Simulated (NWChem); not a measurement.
Species: C2H2BF; SMILES C#CBF

```xyz
6

B     -0.5367    -0.6995     0.0000
C     -0.0891     0.7600     0.0000
C      0.2184     1.9381     0.0000
H      0.4971     2.9775     0.0000
F      0.3666    -1.6631     0.0000
H     -1.7025    -1.0135     0.0000
```
Atoms are numbered in this order, from 1.

All runs: NWChem. Geometry: optimised at PBE0/def2-SVP. Static field.

```
level                                              isotropic polarisability (bohr³)  anisotropy (bohr³)
-------------------------------------------------  --------------------------------  ------------------
PBE/def2-SVPD                                                                  38.4                28.3
B3LYP/def2-SVPD                                                                37.4                26.9
LC-BLYP (range parameter 0.33 per bohr)/def2-SVPD                              37.3                26.0
CAM-B3LYP/def2-SVPD                                                            36.8                26.0
```
